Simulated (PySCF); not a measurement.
Gas-phase reaction: 3 C4H10 (isobutane) + 3 CO = 3 O + 5 C3H6 (cyclic)

Energies from PySCF, thermal terms from the rigid-rotor harmonic-oscillator model, ideal gas at 1 bar. 'Table' is the NASA 1993 thermochemical table (part measured, part estimated). † marks an energy on the PBE0/def2-TZVP geometry and frequencies; other levels use their own. MP2 freezes the core. 6-31G* has spherical d functions here. Open shells (unrestricted): O (multiplicity 3); the rest are closed-shell singlets. Spin-orbit splitting is ignored; it lowers the true energy and changes the entropy of O. B3LYP is the form with VWN-RPA correlation. MP2 isn't extrapolated to the basis-set limit.

Levels: a) MP2/def2-TZVPP†; b) B3LYP/6-31G*; c) HF/def2-TZVP†; d) PBE0/def2-SVP†; e) LDA/def2-TZVP†.

Order the levels by the distance of their ΔH°(298 K) from the table for this reaction, closest first.

a (+27 kJ), b (-71 kJ), e (+107 kJ), d (-161 kJ), c (-527 kJ)

The table gives 1751 kJ. The order holds for this reaction alone, and for the 1993 entries, some of which have been revised since.
